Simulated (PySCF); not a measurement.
Gas-phase reaction: W2O6 + O2 + 4 H = 2 WO2(OH)2

Method: PySCF energies (xtb for GFN2) plus ideal-gas RRHO corrections (1 bar). † marks an energy on the PBE0/def2-TZVP geometry and frequencies; other levels use their own. MP2 and CCSD(T) freeze the core. Open shells (unrestricted): O2 (multiplicity 3), H (multiplicity 2); the rest are closed-shell singlets. GFN2 has no spin-polarisation term. B3LYP is the form with VWN-RPA correlation. W: scalar-relativistic def2 core potential, no spin-orbit coupling. No R ln 2 is added for the mirror-image form of WO2(OH)2. W2O6: computed as isolated molecules; such fragments, hydroxides, amides, oligomers or adducts are transient or little studied in the gas. MP2 isn't extrapolated to the basis-set limit; its ΔH°(298 K) is -1354.4 kJ in def2-SVP and -1437.0 kJ in def2-TZVPP. CCSD(T) isn't extrapolated to the basis-set limit. The harmonic model lacks anharmonicity and excited electronic states, which grow with temperature; levels with a mode under 35 cm⁻¹ are left out. Soft modes under 120 cm⁻¹ make the harmonic entropy rough for W2O6. Warning, large T1 diagnostic: W2O6, WO2(OH)2 (CCSD(T)/def2-SVP†). Warning, point group unlike the PBE0 one: WO2(OH)2 (GFN2-xTB).

```json
[
 {"level": "B3LYP/def2-TZVP†", "ΔE electronic, kJ": "-1572", "ΔH°(298 K), kJ": "-1483", "ΔS°(298 K), J/K": "-386", "ΔG°(1000 K), kJ": "-1084"},
 {"level": "CCSD(T)/def2-SVP†", "ΔE electronic, kJ": "-1494", "ΔH°(298 K), kJ": "-1404", "ΔS°(298 K), J/K": "-386", "ΔG°(1000 K), kJ": "-1005"},
 {"level": "GFN2-xTB", "ΔE electronic, kJ": "-1919", "ΔH°(298 K), kJ": "-1842", "ΔS°(298 K), J/K": "-385", "ΔG°(1000 K), kJ": "-1444"},
 {"level": "HF/def2-TZVP†", "ΔE electronic, kJ": "-1330", "ΔH°(298 K), kJ": "-1241", "ΔS°(298 K), J/K": "-386", "ΔG°(1000 K), kJ": "-841"},
 {"level": "M06-2X/def2-TZVP†", "ΔE electronic, kJ": "-1586", "ΔH°(298 K), kJ": "-1497", "ΔS°(298 K), J/K": "-386", "ΔG°(1000 K), kJ": "-1097"},
 {"level": "MP2/def2-TZVPP†", "ΔE electronic, kJ": "-1526", "ΔH°(298 K), kJ": "-1437", "ΔS°(298 K), J/K": "-386", "ΔG°(1000 K), kJ": "-1037"},
 {"level": "PBE0/def2-SVP†", "ΔE electronic, kJ": "-1530", "ΔH°(298 K), kJ": "-1441", "ΔS°(298 K), J/K": "-386", "ΔG°(1000 K), kJ": "-1041"},
 {"level": "PBE0/def2-TZVP", "ΔE electronic, kJ": "-1534", "ΔH°(298 K), kJ": "-1445", "ΔS°(298 K), J/K": "-386", "ΔG°(1000 K), kJ": "-1045"},
 {"level": "r2SCAN/def2-TZVP†", "ΔE electronic, kJ": "-1537", "ΔH°(298 K), kJ": "-1447", "ΔS°(298 K), J/K": "-386", "ΔG°(1000 K), kJ": "-1048"},
 {"level": "LDA/def2-TZVP†", "ΔE electronic, kJ": "-1673", "ΔH°(298 K), kJ": "-1584", "ΔS°(298 K), J/K": "-386", "ΔG°(1000 K), kJ": "-1184"},
 {"level": "ωB97M-V/def2-TZVP†", "ΔE electronic, kJ": "-1576", "ΔH°(298 K), kJ": "-1487", "ΔS°(298 K), J/K": "-386", "ΔG°(1000 K), kJ": "-1087"}
]
```
ΔH° is lowest at GFN2-xTB and highest at HF/def2-TZVP†. No reference value is set beside these.
